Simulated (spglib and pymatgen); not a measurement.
Simulated powder pattern, Cu Kα, λ = 1.54184 Å (kinematic, ideal powder, no thermal factors, no anomalous dispersion; the 14 strongest lines at most, above 1 %, up to 2θ = 90°):

| 2θ (°) | I/Imax (%) |
|---|---|
| 12.30 | 9.9 |
| 31.29 | 30 |
| 35.28 | 39 |
| 37.50 | 96 |
| 40.97 | 100 |
| 43.58 | 32 |
| 48.45 | 13 |
| 56.74 | 13 |
| 59.33 | 11 |
| 63.33 | 29 |
| 64.79 | 14 |
| 69.08 | 14 |
| 75.98 | 26 |
| 80.02 | 12 |

Which structure gives this pattern?
A) CeGa3Pd, Cmcm (No. 63), a = 6.3842 Å, b = 10.3188 Å, c = 5.8510 Å, α = β = γ = 90.00°
B) Tb4Ga12Pd, Im-3m (No. 229), a = b = c = 8.5793 Å, α = β = γ = 90.00°
C) Hf6Ga16Pd7, Fm-3m (No. 225), a = b = c = 12.4617 Å, α = β = γ = 90.00°
D) HfGaPd, P-62c (No. 190), a = b = 7.1446 Å, c = 6.9086 Å, α = β = 90.00°, γ = 120.00°

C, Hf6Ga16Pd7, Fm-3m (No. 225), a = b = c = 12.4617 Å, α = β = γ = 90.00°

Other candidates: Tb4Ga12Pd, DFT-relaxed, Materials Project mp-571331; CeGa3Pd, DFT-relaxed, Materials Project mp-1078348; HfGaPd, DFT-relaxed, Materials Project mp-20381.

Coordinates from mp-1192479 of the Materials Project (computed, not measured). By spglib and pymatgen, symprec 0.01 Å.
